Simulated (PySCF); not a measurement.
Gas-phase reaction: 3 SnH4 + N2 ⇌ 3 SnH2 + 2 NH3

Method: PySCF energies (xtb for GFN2) plus ideal-gas RRHO corrections (1 bar). † marks an energy on the PBE0/def2-TZVP geometry and frequencies; other levels use their own. MP2 and CCSD(T) freeze the core. All species are closed-shell singlets. Sn: scalar-relativistic def2 core potential, no spin-orbit coupling. SnH2: computed as isolated molecules; such fragments, hydroxides, amides, oligomers or adducts are transient or little studied in the gas. MP2 isn't extrapolated to the basis-set limit; its ΔH°(298 K) is 254.3 kJ in def2-SVP and 188.0 kJ in def2-TZVPP. CCSD(T) isn't extrapolated to the basis-set limit; its ΔH°(298 K) is 226.5 kJ in def2-SVP and 198.6 kJ in def2-TZVPP. The harmonic model lacks anharmonicity and excited electronic states, which grow with temperature; levels with a mode under 35 cm⁻¹ are left out.

| level | ΔE electronic, kJ | ΔH°(298 K), kJ | ΔS°(298 K), J/K | ΔG°(1200 K), kJ |
|---|---|---|---|---|
| BLYP/def2-TZVP† | 58 | 104 | 196 | -116 |
| CCSD(T)/def2-SVP† | 181 | 227 | 196 | 7 |
| GFN2-xTB | -335 | -300 | 201 | -527 |
| M06-2X/def2-TZVP† | 106 | 152 | 196 | -68 |
| MP2/def2-TZVPP† | 142 | 188 | 196 | -32 |
| PBE/def2-SVP | 113 | 158 | 196 | -59 |
| PBE/def2-TZVP† | 88 | 133 | 196 | -86 |
| PBE0/def2-SVP† | 119 | 165 | 196 | -54 |
| LDA/def2-TZVP† | 126 | 172 | 196 | -48 |
| ωB97X-V/def2-TZVP† | 160 | 205 | 196 | -14 |
ΔH° is lowest at GFN2-xTB and highest at CCSD(T)/def2-SVP†. No reference value is set beside these.
